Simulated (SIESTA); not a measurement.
SIESTA run on ZnSe (R3m, 2 atoms in the cell): self-consistent single point.

Level of theory: SIESTA 5.4.2 with LDA PW92, numerical atomic orbitals DZP, PseudoDojo LDA standard norm-conserving potentials (rewritten from UPF to PSML).

The change in words: lattice scaled by 0.98; kgrid.MonkhorstPack: 8 8 8 → 20 20 20. Reference geometry:
```xyz
2
Lattice="0.0000 2.8208 2.8208 2.8208 0.0000 2.8208 2.8208 2.8208 0.0000" Properties=species:S:1:pos:R:3 pbc="T T T"
Zn     0.0289     0.0289     0.0289
Se     1.4104     1.4104     1.4104
```

Reference input (self-consistent single point, DFT, LDA PW92, numerical atomic orbitals DZP, PseudoDojo LDA standard norm-conserving potentials (rewritten from UPF to PSML)): XC.functional = LDA; XC.authors = PW92; potentials = PseudoDojo LDA standard; PAO.BasisSize = DZP; PAO.EnergyShift = 0.01 Ry; MeshCutoff = 350 Ry; kgrid.MonkhorstPack = 8 8 8; OccupationFunction = FD; ElectronicTemperature = 10 meV; MaxSCFIterations = 150; SCF.Mixer.Method = Pulay; SCF.Mixer.Weight = 0.25. This run's input differs from it in these lines:

```diff
@@ -12,5 +12,5 @@
 %block LatticeVectors
-     0.000000000    2.820825000    2.820825000
-     2.820825000    0.000000000    2.820825000
-     2.820825000    2.820825000    0.000000000
+     0.000000000    2.764408000    2.764408000
+     2.764408000    0.000000000    2.764408000
+     2.764408000    2.764408000    0.000000000
 %endblock LatticeVectors
@@ -28,5 +28,5 @@
 %block kgrid.MonkhorstPack
-    8   0   0  0.0
-    0   8   0  0.0
-    0   0   8  0.0
+   20   0   0  0.0
+    0  20   0  0.0
+    0   0  20  0.0
 %endblock kgrid.MonkhorstPack
```

The program printed (abridged):

```
        iscf     Eharris(eV)        E_KS(eV)     FreeEng(eV)     dDmax    Ef(eV) dHmax(eV)
   scf:    1    -8929.095455    -8962.700369    -8962.700373  0.817693  0.001911 34.311152
   scf:    2    -8988.751288    -8979.381370    -8979.381370  0.448193 -2.544661  7.276992
   scf:    3    -8980.263784    -8979.904250    -8979.904250  0.118460 -1.994512  2.254435
   scf:    4    -8979.877237    -8979.890969    -8979.890969  0.005949 -1.926438  2.538718
   scf:    5    -8979.976286    -8979.951417    -8979.951417  0.049511 -2.696548  0.234630
   scf:    6    -8979.952201    -8979.952017    -8979.952017  0.008109 -2.638028  0.036244
   scf:    7    -8979.952022    -8979.952020    -8979.952020  0.000091 -2.638853  0.032652
   scf:    8    -8979.952040    -8979.952032    -8979.952032  0.001170 -2.644895  0.002607
mix: Pulay -- inversion failed, > SVD [rank/size] 4 / 7
   scf:    9    -8979.952032    -8979.952032    -8979.952032  0.000121 -2.645668  0.001033
mix: Pulay -- inversion failed, > SVD [rank/size] 4 / 7
   scf:   10    -8979.952032    -8979.952032    -8979.952032  0.000030 -2.645451  0.000035
SCF Convergence by DM+H criterion
max |DM_out - DM_in|         :     0.0000296014
max |H_out - H_in|      (eV) :     0.0000345803
SCF cycle converged after 10 iterations

Using DM_out to compute the final energy and forces

siesta: E_KS(eV) =            -8979.9520

siesta: E_KS - E_eggbox =     -8979.9520

siesta: Atomic forces (eV/Ang):
     1   -0.249599   -0.249599   -0.249599
     2    0.251379    0.251379    0.251379
   Tot    0.001780    0.001780    0.001779
   Max    0.251379
   Res    0.250490    sqrt( Sum f_i^2 / 3N )
   Max    0.251379    constrained

Stress tensor Voigt[x,y,z,yz,xz,xy] (kbar):      -23.74      -23.74      -23.74      -10.90      -10.90      -10.90
(Free)E + p*V (eV/cell)    -8979.3259
Target enthalpy (eV/cell)    -8979.9520

siesta: Program's energy decomposition (eV):
siesta: FreeEng =     -8979.952032

   [... lines left out ...]
siesta:    -0.014819   -0.006805   -0.006805
siesta:    -0.006805   -0.014819   -0.006805
siesta:    -0.006805   -0.006805   -0.014819

siesta: Cell volume =         42.250944 Ang**3

siesta: Pressure (static):
siesta:                Solid            Molecule  Units
siesta:           0.00016140          0.00007398  Ry/Bohr**3
siesta:           0.01481892          0.00679211  eV/Ang**3
siesta:          23.74252690         10.88216765  kBar
```

The run converged in 10 iterations. Against the reference run the free energy is nearly the same (within 1 meV/atom), the pressure goes from -2.15 to 2.37 GPa, the largest force goes from 0.368 to 0.435 eV/Å and the gap on the mesh goes from 1.271 to 1.581 eV.

The starting cell has typed, rounded lattice constants, without a prior relaxation at this level. Its lattice was rescaled by up to half a per cent. One atom was moved a little off its site on purpose. For this run, on top of that: lattice scaled by 0.98. Values carry the incompleteness of an atom-centred basis.

Cost on one core of a shared machine: roughly 50 s.
